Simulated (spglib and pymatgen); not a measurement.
HfTaFe4 in P-3m1

Space group P-3m1 (No. 164); a = b = 4.8653 Å, c = 7.9460 Å, α = β = 90.00°, γ = 120.00°

```tsv
atom	site	symmetry	x	y	z
Hf	2d	3m.	0.6667	0.3333	0.4346
Ta	2d	3m.	0.6667	0.3333	0.0589
Fe	1b	-3m.	0.0000	0.0000	0.5000
Fe	1a	-3m.	0.0000	0.0000	0.0000
Fe	6i	.m.	0.1682	0.3364	0.2453
```

**Question.** Do the factor-group analysis of the Γ-point phonons.

**Answer.** Point group -3m, 12 atoms in the primitive cell, 36 modes. Γ = 4A1g + A2g + 5Eg + A1u + 6A2u + 7Eu. Acoustic: A2u + Eu. IR active: 5A2u + 6Eu. Raman active: 4A1g + 5Eg. Silent: A2g + A1u. (Labels as in phonopy's character tables, standard setting.)…

**Question.** Can this crystal be polar, piezoelectric or chiral, and how many independent tensor components has it?

**Answer.** 
```
Quantity                                                                                               Value
------------------------  ----------------------------------------------------------------------------------
Point group                                                                                              -3m
Centre of inversion                                                                                      yes
Chiral (Sohncke) group                                                                                    no
Spontaneous polarisation                                                                           forbidden
Dielectric tensor                                                      2 independent; non-zero ε11, ε22, ε33
Piezoelectric tensor                                                                                all zero
Elastic tensor            6 independent; non-zero C11, C12, C13, C14, C22, C23, C24, C33, C44, C55, C56, C66
```

(Cartesian frame: a along x, b in the xy plane; Voigt indices.)

Structure: Materials Project mp-1224427, relaxed with DFT. By spglib and pymatgen, symprec 0.01 Å.
